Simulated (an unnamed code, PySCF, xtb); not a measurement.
Dissociation curve of SMILES [SeH2]. The Se1–H3 bond (Se1 also carries H; H3 carries nothing else) is stretched with both fragments frozen at the PBE0/def2-TZVP optimised geometry.

Levels of theory: RKS-M06-2X/6-31G* = restricted M06-2X/6-31G*, spherical d in PySCF 2.14.0; UKS-B3LYP/3-21G = PySCF 2.14.0 with unrestricted B3LYP/3-21G; GFN1-xTB (xtb); MRCISD+Q = FIC MRCISD+Q on CASSCF(8,6)/cc-pVTZ, cores with 3d frozen run with the unnamed code.

Energies relative to the lowest point of each curve near equilibrium, in kcal/mol; the last columns give the difference from MRCISD+Q:

| R / Å | RKS-M06-2X/6-31G* | UKS-B3LYP/3-21G | GFN1-xTB | MRCISD+Q | RKS-M06-2X/6-31G* − MRCISD+Q | UKS-B3LYP/3-21G − MRCISD+Q | GFN1-xTB − MRCISD+Q |
|---|---|---|---|---|---|---|---|
| 1.17 | 40.0 | 38.6 | 33.5 | 38.1 | 1.8 | 0.4 | -4.6 |
| 1.26 | 16.6 | 16.8 | 11.8 | 15.7 | 0.9 | 1.1 | -3.9 |
| 1.33 | 6.5 | 7.2 | 3.7 | 6.1 | 0.4 | 1.1 | -2.4 |
| 1.39 | 1.9 | 2.5 | 0.6 | 1.8 | 0.2 | 0.7 | -1.2 |
| 1.41 | 1.1 | 1.5 | 0.1 | 0.9 | 0.1 | 0.6 | -0.8 |
| 1.47 | 0.0 | 0.0 | 0.0 | 0.0 | 0.0 | 0.0 | 0.0 |
| 1.52 | 0.6 | 0.0 | 1.1 | 0.6 | 0.0 | -0.6 | 0.4 |
| 1.58 | 2.6 | 1.2 | 3.4 | 2.6 | 0.0 | -1.4 | 0.8 |
| 1.62 | 4.6 | 2.6 | 5.5 | 4.5 | 0.1 | -2.0 | 0.9 |
| 1.68 | 8.3 | 5.2 | 9.2 | 8.1 | 0.2 | -2.8 | 1.2 |
| 1.85 | 21.5 | 15.7 | 22.9 | 20.5 | 1.0 | -4.8 | 2.4 |
| 1.99 | 33.6 | 26.0 | 35.6 | 31.5 | 2.1 | -5.5 | 4.2 |
| 2.19 | 50.8 | 41.2 | 53.1 | 46.1 | 4.7 | -4.8 | 7.1 |
| 2.44 | 70.5 | 57.9 | 72.4 | 60.6 | 9.9 | -2.7 | 11.9 |
| 2.63 | 83.6 | 65.8 | 84.7 | 68.4 | 15.2 | -2.7 | 16.2 |
| 2.92 | 100.6 | 72.4 | 99.2 | 76.0 | 24.7 | -3.5 | 23.2 |
| 3.28 | 116.9 | 76.1 | 110.9 | 80.3 | 36.6 | -4.3 | 30.6 |
| 3.58 | 127.0 | 77.4 | — | 81.8 | 45.2 | -4.5 | — |
| 3.97 | 136.5 | 78.1 | — | 82.6 | 53.9 | -4.5 | — |
| 4.47 | 144.5 | 78.4 | — | 82.9 | 61.6 | -4.4 | — |
| 5.17 | 151.0 | 78.5 | — | 83.0 | 68.1 | -4.5 | — |

RKS-M06-2X/6-31G* is furthest from MRCISD+Q at 5.17 (68.1 kcal/mol, above); its mean absolute difference over the points is 15.6 kcal/mol.

UKS-B3LYP/3-21G is furthest from MRCISD+Q at 1.99 (-5.5 kcal/mol, below); its mean absolute difference over the points is 2.7 kcal/mol.

GFN1-xTB is furthest from MRCISD+Q at 3.28 (30.6 kcal/mol, above); its mean absolute difference over the points is 6.6 kcal/mol.

A dash means that the run gave no value there, or that the column was ended at a point which the program doubted or which failed a test of continuity chosen for this set; such a test can also cut sound points.

The restricted form behind RKS-M06-2X/6-31G* keeps the bonding electrons paired and can't separate into open-shell fragments. The unrestricted determinant behind UKS-B3LYP/3-21G is spin-contaminated at 2.44 to 5.17 Å (<S²> up to 1.0, against 0.00 for a pure singlet).
